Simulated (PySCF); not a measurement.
Gas-phase reaction: 2 SnH2F2 + 2 F → 2 SnHF3 + H2

Energies from PySCF, thermal terms from the rigid-rotor harmonic-oscillator model, ideal gas at 1 bar. † marks an energy on the PBE0/def2-TZVP geometry and frequencies. CCSD(T) freezes the core. Open shells (unrestricted): F (multiplicity 2, electronic degeneracy 6); the rest are closed-shell singlets. Spin-orbit splitting is ignored; it lowers the true energy and changes the entropy of F. Sn: scalar-relativistic def2 core potential, no spin-orbit coupling. SnH2F2, SnHF3: computed as isolated molecules; such fragments, hydroxides, amides, oligomers or adducts are transient or little studied in the gas. CCSD(T) isn't extrapolated to the basis-set limit; its ΔH°(298 K) is -693.1 kJ in def2-SVP and -746.7 kJ in def2-TZVPP. The harmonic model lacks anharmonicity and excited electronic states, which grow with temperature; levels with a mode under 35 cm⁻¹ are left out.

ΔH° and ΔS° at 298 K: BLYP/def2-TZVP† -786 kJ, -150 J/K; CCSD(T)/def2-SVP† -693 kJ, -150 J/K; CCSD(T)/def2-TZVPP† -747 kJ, -150 J/K; PBE/def2-TZVP† -800 kJ, -150 J/K.

Q: With the heat capacities included, give log10 K (1 bar) at 500, 600, 1000, 1800, 2500 K from BLYP/def2-TZVP†, CCSD(T)/def2-SVP†, CCSD(T)/def2-TZVPP†, PBE/def2-TZVP†.

A: 
```tsv
T (K)	BLYP/def2-TZVP†	CCSD(T)/def2-SVP†	CCSD(T)/def2-TZVPP†	PBE/def2-TZVP†
500	74.3	64.6	70.2	75.8
600	60.6	52.6	57.2	61.9
1000	33.3	28.5	31.3	34.1
1800	15.1	12.4	14.0	15.5
2500	8.7	6.7	7.8	9.0
```
